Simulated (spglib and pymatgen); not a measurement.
**LiCa2CuN2 structure problem**

Data:

```cif
data_Ca4Cu2Li2N4
_chemical_formula_sum 'Li2 Ca4 Cu2 N4'
_space_group_name_H-M_alt 'P 1'
_space_group_IT_number 1
_cell_length_a 5.30352
_cell_length_b 5.30352
_cell_length_c 6.62918
_cell_angle_alpha 90.000
_cell_angle_beta 90.000
_cell_angle_gamma 90.000
loop_
_space_group_symop_operation_xyz
  'x, y, z'
loop_
_atom_site_label
_atom_site_type_symbol
_atom_site_fract_x
_atom_site_fract_y
_atom_site_fract_z
_atom_site_occupancy
Li1 Li 0.50000 0.50000 0.50000 1
Li2 Li 0.00000 0.00000 0.00000 1
Ca1 Ca 0.00000 0.50000 0.25000 1
Ca2 Ca 0.00000 0.50000 0.75000 1
Ca3 Ca 0.50000 0.00000 0.25000 1
Ca4 Ca 0.50000 0.00000 0.75000 1
Cu1 Cu 0.50000 0.50000 0.00000 1
Cu2 Cu 0.00000 0.00000 0.50000 1
N1 N 0.24816 0.75184 0.50000 1
N2 N 0.75184 0.24816 0.50000 1
N3 N 0.74816 0.74816 0.00000 1
N4 N 0.25184 0.25184 0.00000 1
```

Determine the space group and list the independent atoms.

Tetragonal, point group 4/mmm, Pearson symbol tP12; the primitive cell holds 12 atoms. Sites, in one of the equivalent choices of origin:

Space group P4₂/mnm (No. 136); a = 5.304 Å, b = 5.304 Å, c = 6.629 Å, α = 90.00°, β = 90.00°, γ = 90.00°

```
atom  site  symmetry       x       y       z
----  ----  --------  ------  ------  ------
Li      2a      m.mm  0.0000  0.0000  0.0000
Ca      4d      -4..  0.0000  0.5000  0.2500
Cu      2b      m.mm  0.0000  0.0000  0.5000
N       4f      m.2m  0.2518  0.2518  0.0000
```

Coordinates from mp-1222411 of the Materials Project (computed, not measured). Worked out with spglib and pymatgen to 0.01 Å.
